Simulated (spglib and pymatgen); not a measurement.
```cif
data_BaO3Os
_chemical_formula_sum 'Ba1 Os1 O3'
_space_group_name_H-M_alt 'Pm-3m'
_space_group_IT_number 221
_space_group_name_Hall '-P 4 2 3'
_cell_length_a 4.06423
_cell_length_b 4.06423
_cell_length_c 4.06423
_cell_angle_alpha 90.000
_cell_angle_beta 90.000
_cell_angle_gamma 90.000
loop_
_atom_site_label
_atom_site_type_symbol
_atom_site_symmetry_multiplicity
_atom_site_Wyckoff_symbol
_atom_site_fract_x
_atom_site_fract_y
_atom_site_fract_z
_atom_site_occupancy
Ba1 Ba 1 a 0.00000 0.00000 0.00000 1
Os1 Os 1 b 0.50000 0.50000 0.50000 1
O1 O 3 c 0.00000 0.50000 0.50000 1
```

Q: Treat the ions as point charges Ba +2, Os +4, O -2: what are the Madelung potentials and the lattice sum per formula unit?

A: Ewald energy -175.41 eV per BaOsO3 (-16925 kJ/mol). Potentials: Ba (1a) -19.09 V, Os (1b) -43.85 V, O (3c) 22.87 V (zero of potential: the cell average). This is the point-charge term alone, without repulsion, polarisation or covalency.

The structure is the DFT-relaxed one (GGA, GGA+U or r2SCAN) of Materials Project entry mp-781625. Worked out with spglib and pymatgen to 0.01 Å.
